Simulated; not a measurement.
Run on RuO2 (P4_2/mnm, 6 atoms in the cell): zone-centre phonon calculation.

Computed with PBEsol, default PAW files made with PBE (plane waves).

```
RuO2
1.0
    4.50347     0.00000     0.00000
    0.00000     4.50347     0.00000
    0.00000     0.00000     3.11933
Ru O
2 4
Cartesian
  0.00000   0.00000   0.00000
  2.25174   2.25174   1.55967
  1.37806   1.37806   0.00000
  3.62980   0.87367   1.55967
  0.87367   3.62980   1.55967
  3.12541   3.12541   0.00000
```

Reference input (self-consistent single point, DFT, PBEsol, plane waves, default PAW files made with PBE): basis.ecutwfc = 420 eV; kpoints.mp_grid.grid = 7 7 11; hamiltonian.xc = pbesol; hamiltonian.pseudopotentials = {kind: paw} (the program's default PAW files); scf.occupations.method = gaussian; scf.occupations.width = 0.1 eV. This run's input differs from it in these lines:

Input for the program:
```diff
@@ -16,3 +16,3 @@
   mp_grid:
-    grid: [7, 7, 11]
+    grid: [13, 13, 19]
 hamiltonian:
@@ -25,6 +25,4 @@
     width: 0.1
-output:
-  forces: true
-  eigenvalues: true
-  stress: true
+phonons:
+  method: dfpt
```

The program printed (abridged):

```
SCF iter   1: F=—  HF=-13872.819976 eV  |F-HF|=—  |Δ(HF+E_count)|=         —  Δρ=2.13e-2  dr2=1.99e-1  ethr=1.77e-3  ⟨swp⟩=5.5  Hψ=109894  notcnv=0
all-band conjugate gradients solve this SCF's bands
preconditioner: auto → LDOS
SCF iter   2: F=—  HF=-13872.783004 eV  |F-HF|=—  |Δ(HF+E_count)|=   3.70e-2  Δρ=8.40e-3  dr2=2.23e-2  ethr=3.56e-4  ⟨swp⟩=2.0  Hψ=55705  notcnv=0  defer=1069
   [... lines left out ...]
SCF iter   7: F=—  HF=-13872.774630 eV  |F-HF|=—  |Δ(HF+E_count)|=   5.08e-8  Δρ=2.65e-6  dr2=2.86e-9  ethr=8.87e-11  ⟨swp⟩=2.1  Hψ=48298  notcnv=0  defer=1069
SCF iter   8: F=—  HF=-13872.774630 eV  |F-HF|=—  |Δ(HF+E_count)|=   1.82e-9  Δρ=6.00e-7  dr2=8.39e-11  ethr=5.10e-12  ⟨swp⟩=2.0  Hψ=42319  notcnv=0  defer=1069
SCF iter   9: F=-13872.774630 eV  HF=-13872.774630 eV  |F-HF|=3.64e-12  |Δ(HF+E_count)|=  5.82e-11  Δρ=8.25e-8  dr2=1.41e-12  ethr=1.00e-12  ⟨swp⟩=10.3  Hψ=145947  notcnv=0
SCF 1 converged in 9 iterations: F = -13872.774630 eV  dr2 = 1.41e-12
DFPT response loops at Γ: preconditioner auto → Kerker (q_TF=auto, 2.673 Å⁻¹) (partly filled bands, converged f_vac=0.028) …
the response loops of the zone centre start from zero, take more passes and end by a threshold …
Free energy (F): -13872.774630 eV
Internal energy: -13872.756852 eV  (E = F + TS)
E sigma→0 (E₀):  -13872.765741 eV
Entropy (-TS):   -0.017778 eV (-2.963 meV/atom)
Fermi energy:    12.723301 eV
   [... lines left out ...]
  ASR residual: 1.061e-4 → 0.000e0 eV/Å²; symmetrization residual: 4.629e-6 eV/Å²
  ASR residual per site (eV/Å²): 1.06e-4 1.06e-4 3.39e-5 3.39e-5 3.39e-5 3.39e-5
  Γ frequencies (cm⁻¹): 0.00 0.00 0.00 186.26 195.96 273.37 273.37 413.86 427.34 427.34 485.11 485.11 535.71 568.46 592.84 609.90 609.90 680.95
  non-analytic LO–TO correction: not included (Born effective charges unavailable; polar crystals: no LO–TO splitting at Γ)
```

The run converged in 9 iterations. 

Summary of the result:
Free energy E − TS (on the zero of these files): -13872.7746 eV
Fermi level (on the code's own zero): 12.72 eV
Zone-centre frequencies (cm⁻¹; negative means imaginary): 0, 0, 0, 186, 196, 273, 273, 414, 427, 427, 485, 485, 536, 568, 593, 610, 610, 681

The starting cell has typed, rounded lattice constants, without a prior relaxation at this level. Its lattice was rescaled by up to half a per cent. Spin polarisation is off.

Cost on one core of a shared machine: roughly 20 min.
